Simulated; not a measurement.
```cif
data_Cd4O4
_chemical_formula_sum 'O4 Cd4'
_space_group_name_H-M_alt 'F-43m'
_space_group_IT_number 216
_space_group_name_Hall 'F -4 2 3'
_cell_length_a 5.07460
_cell_length_b 5.07460
_cell_length_c 5.07460
_cell_angle_alpha 90.000
_cell_angle_beta 90.000
_cell_angle_gamma 90.000
loop_
_atom_site_label
_atom_site_type_symbol
_atom_site_symmetry_multiplicity
_atom_site_Wyckoff_symbol
_atom_site_fract_x
_atom_site_fract_y
_atom_site_fract_z
_atom_site_occupancy
O1 O 4 d 0.75000 0.75000 0.75000 1
Cd1 Cd 4 a 0.00000 0.00000 0.00000 1
```

Task: With the formal charges Cd +2, O -2, give the electrostatic site potentials and the Ewald energy per formula unit.

Result: Ewald energy -42.94 eV per CdO (-4143 kJ/mol). Potentials: O (4d) 21.47 V, Cd (4a) -21.47 V (zero of potential: the cell average). This is the point-charge term alone, without repulsion, polarisation or covalency.

The structure was relaxed: HSE06, not spin-polarised, no dispersion term. This is a model phase: the elements were set into a structure type, and it need not exist. By spglib and pymatgen, symprec 0.01 Å.
